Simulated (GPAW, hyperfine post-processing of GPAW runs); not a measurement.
# Reading the 19F spectrum of VOF

Calculated values: DFT, revPBE+U, plane-wave PAW, GPAW setups, collinear spin, scalar-relativistic (GPAW), contact and point-dipole shifts scaled to 340 K with Θ = 0 K (a pure Curie law); spin-only moments, above the ordering temperature.

```
V F O
1.0
     5.05475    0.00000    0.00000
     0.00000    4.87225    0.00000
    -1.04373    0.00000    4.93253
V F O
4 4 4
Direct
  0.30032 0.52919 0.20722
  0.30018 0.97080 0.70718
  0.69982 0.02920 0.29281
  0.69968 0.47081 0.79278
  0.96127 0.27766 0.12100
  0.96144 0.22276 0.62091
  0.03856 0.77724 0.37909
  0.03873 0.72234 0.87901
  0.54166 0.75140 0.00997
  0.54176 0.74865 0.51006
  0.45824 0.25135 0.48994
  0.45834 0.24860 0.99003
```

19F MAS at 4.7 T (188.4 MHz), 30 kHz, 340 K; contact and dipolar shift alone, no orbital or quadrupolar part; lines under 1.5 % of the strongest are left out. Lines of the NMR spectrum (strongest = 100):

```csv
position (ppm),intensity
2076.1,4.5
2235.4,12
2394.7,28
2553.9,48
2713.2,57
2872.5,52
3031.7,43
3191.0,57
3350.3,70
3509.5,91
3668.8,100
3828.1,84
3987.3,56
4146.6,70
4305.9,64
4465.1,37
4624.4,17
4783.7,5.8
4942.9,1.7
```

Q: Find the isotropic shifts among the lines and assign them to the F sites.

Sidebands are spaced by 159 ppm (the spinning rate over the resonance of 188.4 MHz). An isotropic line need not be the tallest: it is the area-weighted centre of its own family of sidebands, and the one that stays put when the rate is changed. Isotropic shifts: 3510 ppm for atom 5 and the 3 atoms equivalent to it (bonded to 3 V at 2.08 to 2.11 Å), reduced anisotropy -1269 ppm.

Wall times in the study that this comes from, which may hold more runs than are used here (GPAW, VOF, 12 atoms, k-mesh 4×4×4), all on 4 MPI ranks of Arm Neoverse V2, shared host:

| run | level | cutoff | runs | wall time |
| --- | --- | --- | --- | --- |
| SCF | revPBE+U, spin-polarised | 500 eV | 6 | 2.2 to 3.7 min each |
| relaxation | revPBE+U, spin-polarised | 500 eV | 1 | 24 min |
| SCF | LDA+U, spin-polarised | 500 eV | 1 | 3.3 min |
| SCF | revPBE+U, spin-polarised | 650 eV | 1 | 3.7 min |

[Logs are printed without paths, hosts, clocks, repeated set-up lines and the standing remarks that a program may print on its own settings, such as how far it seeks lower states.]

[Hosts, paths, dates, database ids (printed as entryN), source tags and the programs' standing remarks are cut or masked in the printed files.]
